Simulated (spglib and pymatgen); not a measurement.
## Cs$_{2}$InGaI$_{6}$ in Fm-3m

Space group Fm-3m (No. 225); a = b = c = 12.2269 Å, α = β = γ = 90.00°

```json
[
 {"atom": "Cs", "site": "8c", "symmetry": "-43m", "x": "0.2500", "y": "0.2500", "z": "0.2500"},
 {"atom": "In", "site": "4b", "symmetry": "m-3m", "x": "0.5000", "y": "0.5000", "z": "0.5000"},
 {"atom": "Ga", "site": "4a", "symmetry": "m-3m", "x": "0.0000", "y": "0.0000", "z": "0.0000"},
 {"atom": "I", "site": "24e", "symmetry": "4m.m", "x": "0.0000", "y": "0.0000", "z": "0.2563"}
]
```

### Question
Generate every atomic position in the conventional cell.

### Answer
40 atoms, in fractional coordinates:

| atom | x | y | z |
|---|---|---|---|
| Cs | 0.2500 | 0.2500 | 0.2500 |
| Cs | 0.2500 | 0.2500 | 0.7500 |
| Cs | 0.2500 | 0.7500 | 0.2500 |
| Cs | 0.2500 | 0.7500 | 0.7500 |
| Cs | 0.7500 | 0.2500 | 0.2500 |
| Cs | 0.7500 | 0.2500 | 0.7500 |
| Cs | 0.7500 | 0.7500 | 0.2500 |
| Cs | 0.7500 | 0.7500 | 0.7500 |
| In | 0.0000 | 0.0000 | 0.5000 |
| In | 0.0000 | 0.5000 | 0.0000 |
| In | 0.5000 | 0.0000 | 0.0000 |
| In | 0.5000 | 0.5000 | 0.5000 |
| Ga | 0.0000 | 0.0000 | 0.0000 |
| Ga | 0.0000 | 0.5000 | 0.5000 |
| Ga | 0.5000 | 0.0000 | 0.5000 |
| Ga | 0.5000 | 0.5000 | 0.0000 |
| I | 0.0000 | 0.0000 | 0.2563 |
| I | 0.0000 | 0.0000 | 0.7437 |
| I | 0.0000 | 0.2437 | 0.5000 |
| I | 0.0000 | 0.2563 | 0.0000 |
| I | 0.0000 | 0.5000 | 0.2437 |
| I | 0.0000 | 0.5000 | 0.7563 |
| I | 0.0000 | 0.7437 | 0.0000 |
| I | 0.0000 | 0.7563 | 0.5000 |
| I | 0.2437 | 0.0000 | 0.5000 |
| I | 0.2437 | 0.5000 | 0.0000 |
| I | 0.2563 | 0.0000 | 0.0000 |
| I | 0.2563 | 0.5000 | 0.5000 |
| I | 0.5000 | 0.0000 | 0.2437 |
| I | 0.5000 | 0.0000 | 0.7563 |
| I | 0.5000 | 0.2437 | 0.0000 |
| I | 0.5000 | 0.2563 | 0.5000 |
| I | 0.5000 | 0.5000 | 0.2563 |
| I | 0.5000 | 0.5000 | 0.7437 |
| I | 0.5000 | 0.7437 | 0.5000 |
| I | 0.5000 | 0.7563 | 0.0000 |
| I | 0.7437 | 0.0000 | 0.0000 |
| I | 0.7437 | 0.5000 | 0.5000 |
| I | 0.7563 | 0.0000 | 0.5000 |
| I | 0.7563 | 0.5000 | 0.0000 |

Coordinates from mp-1113095 of the Materials Project (computed, not measured). By spglib and pymatgen, symprec 0.01 Å.
